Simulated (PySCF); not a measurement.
Precursor series Nb Cl-OH. All species are isolated molecules in the gas phase. One relaxed conformer stands for each flexible species; it need not be the lowest.

Level of theory: TPSSh-D3(BJ)/def2-TZVP // BP86-D3(BJ)/def2-SVP in PySCF. All candidates: neutral, multiplicity 1. 

| Item | Result |
|---|---|
| HOMO | -7.65 eV |
| HOMO–LUMO gap | 4.74 eV |
| LUMO | -2.91 eV |

Q: Name which member has these values.
A) [Nb(OH)5]
B) [Nb(Cl)3(OH)2]
C) [Nb(Cl)5]
D) [Nb(Cl)(OH)4]

A: D, [Nb(Cl)(OH)4]. The others give [Nb(Cl)3(OH)2]: -8.09 eV, 4.90 eV, -3.20 eV; [Nb(OH)5]: -7.68 eV, 5.53 eV, -2.15 eV; [Nb(Cl)5]: -8.51 eV, 3.69 eV, -4.82 eV
